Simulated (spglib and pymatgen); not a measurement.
Space group Pbcm (No. 57); a = 5.4454 Å, b = 9.7895 Å, c = 12.8683 Å, α = β = γ = 90.00°

```
atom  site  symmetry       x       y       z
----  ----  --------  ------  ------  ------
Li      4d       ..m  0.5955  0.1092  0.2500
Sn      8e         1  0.1331  0.6263  0.0633
Sn      8e         1  0.3748  0.3256  0.1123
Sn      4d       ..m  0.1596  0.9254  0.2500
Rh      8e         1  0.3530  0.0521  0.0779
Rh      4d       ..m  0.0949  0.1963  0.2500
```

List the strongest reflections for Mo Kα radiation (λ = 0.71073 Å).

Simulated powder pattern, Mo Kα, λ = 0.71073 Å (kinematic, ideal powder, no thermal factors, no anomalous dispersion; the 30 strongest lines at most, above 1 %, up to 2θ = 45°):

| 2θ (°) | I/Imax (%) | hkl |
|---|---|---|
| 6.33 | 16 | (002) |
| 9.13 | 24 | (111) |
| 9.81 | 26 | (102) |
| 11.65 | 24 | (121) |
| 12.65 | 33 | (023) |
| 12.81 | 24 | (113) |
| 14.71 | 36 | (123) |
| 14.74 | 64 | (104) |
| 14.93 | 29 | (131) |
| 15.32 | 21 | (114) |
| 15.57 | 71 | (210) |
| 16.83 | 41 | (212) |
| 17.44 | 100 | (133) |
| 17.95 | 37 | (025) |
| 18.27 | 87 | (213) |
| 18.60 | 54 | (141) |
| 19.08 | 68 | (006) |
| 19.25 | 93 | (043) |
| 19.57 | 50 | (230) |
| 19.83 | 20 | (231) |
| 20.13 | 34 | (214) |
| 23.15 | 18 | (152) |
| 27.46 | 32 | (236) |
| 27.64 | 23 | (333) |
| 28.40 | 18 | (341) |
| 29.00 | 17 | (147) |
| 29.83 | 26 | (237)+(343) |
| 30.26 | 22 | (400) |
| 34.11 | 16 | (158) |
| 36.12 | 19 | (443) |

Structure: Materials Project mp-638141, relaxed with DFT. Analysis: spglib and pymatgen, 0.01 Å.
